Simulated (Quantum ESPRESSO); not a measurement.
```xyz
10
Lattice="2.4626 1.4218 4.4149 -2.4626 1.4218 4.4149 0.0000 -2.8435 4.4149" Properties=species:S:1:pos:R:3 pbc="T T T"
Li     0.0000     0.0000     3.8309
Li     0.0000     0.0000    10.4533
Mg     0.0000     0.0000    13.2225
Mg     0.0000     0.0000     6.6001
H     -1.4760     0.0352     5.2636
H      0.7075    -1.2958     5.2636
H      0.7684     1.2607     5.2636
H      1.6941    -0.1611     7.4711
H     -0.9866    -1.3866     7.4711
H     -0.7075     1.5477     7.4711
```
Geometry: a computed entry of the Materials Project; it was not checked against measured cells. It is LiMgH3 in R3c; whether this form has been observed was not checked. Stability against distortions was not tested.

A lattice sum over point charges, one formal value an element (Li +1, Mg +2, H -1), with no Sternheimer factor, costs far less than a self-consistent run. Taken along the main axis of each site's self-consistent tensor, it gives:

```tsv
site	V along that axis, point charges (a.u.)
Mg (atoms 3, 4)	0.005
H (atoms 5, 6, 7, 8, 9, 10)	0.075
```

Task: How do the values of the PAW reconstruction of the field gradient on a scalar-relativistic PBE ground state (a modified build of Quantum ESPRESSO, JTH datasets) compare?

Result: 
```csv
site,"Vzz, PAW (a.u.)",PAW over point charges
Mg,0.037,7.4
H,0.043,0.6
```
  Cores are frozen. Against all-electron runs on small test molecules, this scheme's |Vzz| missed by −3 to +1 % on H. Mg had no test against all-electron runs.
